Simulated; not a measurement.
A run for the program: R-SVWN5/def2-TZVPP on ClHSeTe (SMILES Cl[Te][SeH]), a point of a torsion scan. Elements past Kr take the def2 small-core potentials; no spin–orbit coupling.

Input for the program:
```yaml
crystal:
  periodic: [false, false, false]
  atoms:
    - {symbol: Cl, position_ang: [2.07550788, -0.79354034, 0.11930289]}
    - {symbol: Te, position_ang: [0.86364600, 1.16505023, -0.32993573]}
    - {symbol: Se, position_ang: [-1.36752135, 0.45676397, 0.44433440]}
    - {symbol: H, position_ang: [-1.89681408, -0.10332422, -0.78838248]}
basis:
  gaussian:
    orbitals: def2-TZVPP
hamiltonian:
  xc: {name: SVWN5}
scf: {lower_state_search: off}
```

The head of its log:

```
WARN dft: RAYON_NUM_THREADS=1 ignored (pool sized by the plan → 1); use --threads N
Functional definition: SVWN5
these checks for a lower state are left out or cut short: stability, starts, cluster_reference, orbital_swaps, neighbouring_geometries, increment
integrals: 0.08 GiB planned
1126 factors; their error is unknown
mean field: 0.50 GiB planned
mean field evaluation 1: about -85039.3823 eV, gradient 2.1e1 eV
mean field evaluation 2: about -85037.0164 eV, gradient 3.5e1 eV
```

Problem. Predict the final total energy.

Solution. -3125.1702 hartree.
